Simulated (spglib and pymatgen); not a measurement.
Space group R-3m, hexagonal axes (No. 166); a = b = 3.714 Å, c = 28.134 Å, α = β = 90.00°, γ = 120.00°

| atom | site | symmetry | x | y | z |
|---|---|---|---|---|---|
| Tm | 6c | 3m | 0.0000 | 0.0000 | 0.2837 |
| Cl | 6c | 3m | 0.0000 | 0.0000 | 0.1107 |
| O | 6c | 3m | 0.0000 | 0.0000 | 0.3630 |

Q: What layers does a cut along (001) meet, and what is the surface unit cell?

A: Surface mesh 3.714 Å × 3.714 Å, angle 120.0°, area 11.95 Å². The stacking repeats (up to a lateral shift) every 9.378 Å. Layers (atoms within 0.1 Å grouped), per mesh:

| layer | height (Å) | atoms | gap to next (Å) |
|---|---|---|---|
| 1 | 0.00 | Cl | 1.72 |
| 2 | 1.72 | Tm | 0.56 |
| 3 | 2.28 | O | 1.67 |
| 4 | 3.95 | O | 0.56 |
| 5 | 4.51 | Tm | 1.72 |
| 6 | 6.23 | Cl | 3.15 |

The structure is the DFT-relaxed one (GGA, GGA+U or r2SCAN) of Materials Project entry mp-772295. Analysis: spglib and pymatgen, 0.01 Å.
